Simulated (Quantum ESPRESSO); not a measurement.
Field gradients of K2LiYBr6 from a PBE PAW density (pw.x of a modified build of Quantum ESPRESSO, JTH datasets) with the all-electron reconstruction of Petrilli and co-workers, 20 Ha, k-mesh 4×4×4 through Γ:

```yaml
crystal:
  lattice:
    - [0.00000, 5.51358, 5.51358]
    - [5.51358, 0.00000, 5.51358]
    - [5.51358, 5.51358, 0.00000]
  atoms:
    - { symbol: K, position: [0.75000, 0.75000, 0.75000] }
    - { symbol: K, position: [0.25000, 0.25000, 0.25000] }
    - { symbol: Li, position: [0.50000, 0.50000, 0.50000] }
    - { symbol: Y, position: [0.00000, 0.00000, 0.00000] }
    - { symbol: Br, position: [0.74724, 0.25276, 0.25276] }
    - { symbol: Br, position: [0.25276, 0.74724, 0.74724] }
    - { symbol: Br, position: [0.25276, 0.74724, 0.25276] }
    - { symbol: Br, position: [0.74724, 0.25276, 0.74724] }
    - { symbol: Br, position: [0.25276, 0.25276, 0.74724] }
    - { symbol: Br, position: [0.74724, 0.74724, 0.25276] }
```
The geometry is a computed Materials Project entry, not a measured one. It is K2LiYBr6 in Fm-3m; whether this form has been observed was not checked. Stability against distortions was not tested. The run has no spin polarisation.

Vzz is the sum of three terms, each taken along its main axis: the smooth valence density, the ions (nucleus and frozen core) with the augmentation charges of all other spheres, and the all-electron minus smooth density in the atom's own sphere. The split hangs on the datasets.  Cores are frozen. Against all-electron runs on small test molecules, this scheme's |Vzz| missed by −5 % on Br.

```json
[
 {"site": "Br (atoms 5, 6, 7, 8, 9, 10)", "smooth valence density": "-0.140", "ions and other spheres": "0.166", "own sphere": "(withheld)", "Vzz (a.u.)": "(withheld)"}
]
```

Q: What belongs in the gaps?

A: 
- Br (atoms 5, 6, 7, 8, 9, 10), own sphere: 1.025
- Br (atoms 5, 6, 7, 8, 9, 10), Vzz (a.u.): 1.051
